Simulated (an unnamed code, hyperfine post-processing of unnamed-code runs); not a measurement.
# Li3Fe3NiO8: isotropic lines and sites in a paramagnetic 7Li spectrum

Calculated values: DFT, PBEsol+U, plane-wave PAW, default files (PAW set soft_2), collinear spin, scalar-relativistic (unnamed code), contact and point-dipole shifts scaled to 298 K with Θ = 0 K (a pure Curie law); spin-only moments, above the ordering temperature.

```cif
data_structure
_symmetry_space_group_name_H-M 'P 1'
_symmetry_Int_Tables_number 1
_cell_length_a 5.9484
_cell_length_b 5.9484
_cell_length_c 5.9484
_cell_angle_alpha 59.488
_cell_angle_beta 59.488
_cell_angle_gamma 59.488
_cell_volume 147.10
loop_
_atom_site_label
_atom_site_type_symbol
_atom_site_fract_x
_atom_site_fract_y
_atom_site_fract_z
_atom_site_occupancy
Ni1 Ni 0.00000 0.00000 0.00000 1
Fe2 Fe 0.50000 0.50000 0.00000 1
Fe3 Fe 0.00000 0.50000 0.50000 1
Fe4 Fe 0.50000 0.00000 0.50000 1
O5 O 0.77465 0.77465 0.23737 1
O6 O 0.23737 0.77465 0.77465 1
O7 O 0.77465 0.23737 0.77465 1
O8 O 0.22535 0.22535 0.76263 1
O9 O 0.25765 0.25765 0.25765 1
O10 O 0.76263 0.22535 0.22535 1
O11 O 0.22535 0.76263 0.22535 1
O12 O 0.74235 0.74235 0.74235 1
Li13 Li 0.00000 0.00000 0.50000 1
Li14 Li 0.50000 0.00000 0.00000 1
Li15 Li 0.00000 0.50000 0.00000 1
```

7Li MAS at 11.7 T (193.6 MHz), 60 kHz, 298 K; contact and dipolar shift alone, no orbital or quadrupolar part; lines under 1.5 % of the strongest are left out. Lines of the NMR spectrum (strongest = 100):

```tsv
position (ppm)	intensity
-1409.3	2.6
-1099.4	7.4
-789.5	18
-479.6	37
-169.7	58
140.1	69
450.0	61
759.9	54
1069.8	80
1379.7	92
1689.6	100
1999.5	81
2309.4	64
2619.3	54
2929.2	51
3239.1	47
3549.0	49
3858.9	45
4168.8	43
4478.7	31
4788.6	40
5098.4	47
5408.3	43
5718.2	31
6028.1	17
6338.0	8.3
6647.9	3.4
```

Q: Find the isotropic shifts among the lines and assign them to the Li sites.

Sidebands are spaced by 310 ppm (the spinning rate over the resonance of 193.6 MHz). An isotropic line need not be the tallest: it is the area-weighted centre of its own family of sidebands, and the one that stays put when the rate is changed. Isotropic shifts: 2309 ppm for atom 13 and the 2 atoms equivalent to it (10 Fe through links of 90° (8) and 168 to 175° (6)), reduced anisotropy 3922 ppm.

Wall times in the study that this comes from, which may hold more runs than are used here (unnamed code, Li3Fe3NiO8, 15 atoms, k-mesh 4×4×4), all on 4 threads of Arm Neoverse V2, shared host:

| run | level | cutoff | runs | wall time |
| --- | --- | --- | --- | --- |
| relaxation of atoms and fields at the nuclei | PBEsol+U, spin-polarised | 420 eV | 1 | 17 s |
| SCF and fields at the nuclei | PBEsol+U, spin-polarised | 420 eV | 2 | 11 to 20 s each |
| SCF and fields at the nuclei | r2SCAN, spin-polarised | 500 eV | 1 | 23 s |
| SCF and fields at the nuclei | LDA+U, spin-polarised | 420 eV | 1 | 9 s |
| SCF and fields at the nuclei (altered settings) | PBEsol+U, spin-polarised | 420 eV | 2 | 10 s each |

[Logs are printed without paths, hosts, clocks, repeated set-up lines and the standing remarks that a program may print on its own settings, such as how far it seeks lower states.]

[Hosts, paths, dates, database ids (printed as entryN), source tags and the programs' standing remarks are cut or masked in the printed files.]
